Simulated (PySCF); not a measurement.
Gas-phase reaction: 4 HPO₂ + 2 PO₂ ⇌ P₂ + 4 HPO₃

Method: PySCF energies (xtb for GFN2) plus ideal-gas RRHO corrections (1 bar). † marks an energy on the PBE0/def2-TZVP geometry and frequencies; other levels use their own. 6-31G* has spherical d functions here. Open shells (unrestricted): PO₂ (multiplicity 2); the rest are closed-shell singlets. GFN2 has no spin-polarisation term. B3LYP is the form with VWN-RPA correlation. HPO₂, HPO₃: computed as isolated molecules; such fragments, hydroxides, amides, oligomers or adducts are transient or little studied in the gas. The harmonic model lacks anharmonicity and excited electronic states, which grow with temperature; levels with a mode under 35 cm⁻¹ are left out. Internal rotation in HPO₂, HPO₃ is treated as a harmonic vibration of one conformer, which makes the entropy rough.

ΔH° and ΔS° at 298 K: B3LYP/6-31G* -126 kJ, -217 J/K; B3LYP/def2-TZVP† -170 kJ, -220 J/K; BLYP/def2-TZVP† -108 kJ, -220 J/K; GFN2-xTB -48 kJ, -210 J/K; HF/6-31G* -196 kJ, -222 J/K.

Q: With the heat capacities included, give log10 K (1 bar) at 600, 800, 1600, 2000, 2500 K from B3LYP/6-31G*, B3LYP/def2-TZVP†, BLYP/def2-TZVP†, GFN2-xTB, HF/6-31G*.

A: 
```csv
T (K),B3LYP/6-31G*,B3LYP/def2-TZVP†,BLYP/def2-TZVP†,GFN2-xTB,HF/6-31G*
600,-0.4,3.3,-2.1,-6.7,5.4
800,-3.1,-0.3,-4.4,-7.7,1.2
1600,-6.9,-5.7,-7.7,-8.8,-5.0
2000,-7.6,-6.6,-8.2,-9.0,-6.1
2500,-8.1,-7.4,-8.7,-9.1,-7.0
```
